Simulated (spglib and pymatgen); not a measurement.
FeGe3H4PbO10: monoclinic, a = 5.4801 Å, b = 13.7504 Å, c = 6.0175 Å, α = 90.00°, β = 112.16°, γ = 90.00°.

Q: Compute d for (021) and (101) and their interplanar angle.

A: d(021) = 4.329 Å, d(101) = 3.199 Å, angle between normals 50.9°; both lie in the zone [2 1 -2].

Q: Give the spacings of the planes (-2 1 1) and (110) and the angle between them.

A: d(-2 1 1) = 2.678 Å, d(110) = 4.761 Å, angle between normals 138.8°; both lie in the zone [-1 1 -3].

Q: Compute d for (3 2 -2) and (032) and their interplanar angle.

A: d(3 2 -2) = 1.717 Å, d(032) = 2.381 Å, angle between normals 94.0°; both lie in the zone [10 -6 9].

The structure is the DFT-relaxed one (GGA, GGA+U or r2SCAN) of Materials Project entry mp-1196102. (spglib and pymatgen; tolerance 0.01 Å.)
